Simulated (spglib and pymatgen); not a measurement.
**TbZrSb: a form to analyse**

Space group I4/mmm (No. 139); a = b = 4.2802 Å, c = 16.6702 Å, α = β = γ = 90.00°

| atom | site | symmetry | x | y | z |
|---|---|---|---|---|---|
| Tb | 4e | 4mm | 0.0000 | 0.0000 | 0.3236 |
| Zr | 4c | mmm. | 0.0000 | 0.5000 | 0.0000 |
| Sb | 4e | 4mm | 0.0000 | 0.0000 | 0.1326 |

Question: List the strongest reflections for neutron radiation (λ = 1.5401 Å).

Answer: Simulated powder pattern, neutron, λ = 1.5401 Å (kinematic, ideal powder, no thermal factors, coherent scattering alone; the 30 strongest lines at most, above 1 %, up to 2θ = 90°):

```csv
2θ (°),d (Å),I/Imax (%),hkl
10.60,8.335,6.1,(002)
26.25,3.391,6.8,(103)
29.48,3.027,12,(110)
31.41,2.845,91,(112)
32.18,2.778,36,(006)
34.05,2.630,37,(105)
36.65,2.449,100,(114)
42.18,2.140,73,(200)
43.44,2.081,6.4,(107)
53.32,1.716,17,(118)
53.87,1.700,16,(109)
54.03,1.695,58,(206)
55.27,1.660,32,(215)
61.18,1.513,40,(220)
62.10,1.493,7.0,(208)
62.15,1.492,7.2,(217)
63.66,1.460,15,(1 1 10)
65.24,1.429,27,(1 0 11)
70.39,1.336,47,(312)
70.69,1.331,22,(219)
70.82,1.329,39,(226)
71.90,1.312,11,(305)
73.48,1.287,65,(314)
75.17,1.263,6.0,(1 1 12)
80.80,1.188,41,(2 1 11)
82.73,1.165,8.4,(2 0 12)
85.44,1.135,18,(318)
85.89,1.130,8.7,(309)
87.03,1.118,18,(325)
88.05,1.108,15,(1 1 14)
```

The structure is the DFT-relaxed one (GGA, GGA+U or r2SCAN) of Materials Project entry mp-4075. (spglib and pymatgen; tolerance 0.01 Å.)
